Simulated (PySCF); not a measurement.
Gas-phase reaction: 2 CCl₂ + 3 CH₃Cl → C₂H₃Cl + 3 CH₂Cl₂

Energies from PySCF, thermal terms from the rigid-rotor harmonic-oscillator model, ideal gas at 1 bar. † marks an energy on the PBE0/def2-TZVP geometry and frequencies; other levels use their own. 6-31G* has spherical d functions here. All species are closed-shell singlets. B3LYP is the form with VWN-RPA correlation.

```csv
level,"ΔH°(298 K), kJ"
B3LYP/6-31G*,-464
HF/def2-TZVP†,…
PBE0/def2-SVP†,…
PBE0/def2-TZVP,-480
ωB97M-V/def2-TZVP†,-468
```

**Question.** What belongs in the gaps?

**Answer.** 
- HF/def2-TZVP†, ΔH°(298 K), kJ: -446
- PBE0/def2-SVP†, ΔH°(298 K), kJ: -506
